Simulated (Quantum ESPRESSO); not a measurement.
## Electric field gradients in Rb2TlSbCl6

```
CELL_PARAMETERS angstrom
      0.00000     5.69504     5.69504
      5.69504     0.00000     5.69504
      5.69504     5.69504     0.00000
ATOMIC_POSITIONS crystal
  Rb 0.75000 0.75000 0.75000
  Rb 0.25000 0.25000 0.25000
  Tl 0.50000 0.50000 0.50000
  Sb 0.00000 0.00000 0.00000
  Cl 0.76645 0.23355 0.23355
  Cl 0.23355 0.76645 0.76645
  Cl 0.23355 0.76645 0.23355
  Cl 0.76645 0.23355 0.76645
  Cl 0.23355 0.23355 0.76645
  Cl 0.76645 0.76645 0.23355
```
The geometry is a computed Materials Project entry, not a measured one. It is Rb2TlSbCl6 in Fm-3m; whether this form has been observed was not checked. Stability against distortions was not tested.

Computed: field gradients by the PAW reconstruction of the field gradient on a scalar-relativistic PBE ground state (a modified build of Quantum ESPRESSO, JTH datasets), 25 Ha, k-mesh 4×4×4 through Γ.

```
site                          site symmetry  Vzz (a.u.)   η_Q  ∣C_Q∣ (MHz)
----------------------------  -------------  ----------  ----  -----------
Rb (atoms 1, 2)                        -43m           0     –     0 (⁸⁵Rb)
Tl (atom 3)                            m-3m           0     –            –
Sb (atom 4)                            m-3m           0     –    0 (¹²¹Sb)
Cl (atoms 5, 6, 7, 8, 9, 10)            4mm       1.155  0.00  22.2 (³⁵Cl)
```

Quadrupole moments taken as inputs (sizes, barn, from the tables of PySCF and pymatgen): ⁸⁵Rb 0.276, ¹²¹Sb 0.543, ³⁵Cl 0.0817.

Principal values are ordered |Vxx| ≤ |Vyy| ≤ |Vzz|, η = (Vxx − Vyy)/Vzz, and C_Q = eQVzz/h is given by its size. Cores are frozen. Against all-electron runs on small test molecules, this scheme's |Vzz| missed by −3 to −9 % on Cl. The structure is static (0 K, no zero-point motion).
